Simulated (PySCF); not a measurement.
Gas-phase reaction: Ge2H6 + F2 → 2 GeH3F

Energies from PySCF, thermal terms from the rigid-rotor harmonic-oscillator model, ideal gas at 1 bar. † marks an energy on the PBE0/def2-TZVP geometry and frequencies; other levels use their own. MP2 and CCSD(T) freeze the core. 6-31G* has spherical d functions here. All species are closed-shell singlets. B3LYP is the form with VWN-RPA correlation. Ge: all electrons, no relativistic terms. MP2 isn't extrapolated to the basis-set limit; its ΔH°(298 K) is -627.9 kJ in def2-SVP and -639.9 kJ in def2-TZVPP. CCSD(T) isn't extrapolated to the basis-set limit; its ΔH°(298 K) is -593.1 kJ in def2-SVP and -605.1 kJ in def2-TZVPP. The harmonic model lacks anharmonicity and excited electronic states, which grow with temperature; levels with a mode under 35 cm⁻¹ are left out. Internal rotation in Ge2H6 is treated as a harmonic vibration of one conformer, which makes the entropy rough.

ΔH° and ΔS° at 298 K: B3LYP/6-31G* -568 kJ, 1 J/K; CCSD(T)/def2-SVP† -593 kJ, 2 J/K; MP2/def2-TZVPP† -640 kJ, 2 J/K.

Task: With the heat capacities included, give log10 K (1 bar) at 500, 800, 1000, 1200, 1600 K from B3LYP/6-31G*, CCSD(T)/def2-SVP†, MP2/def2-TZVPP†.

Result: 
```tsv
T (K)	B3LYP/6-31G*	CCSD(T)/def2-SVP†	MP2/def2-TZVPP†
500	59.3	62.0	66.9
800	36.9	38.7	41.7
1000	29.4	30.9	33.3
1200	24.5	25.6	27.7
1600	18.2	19.1	20.6
```
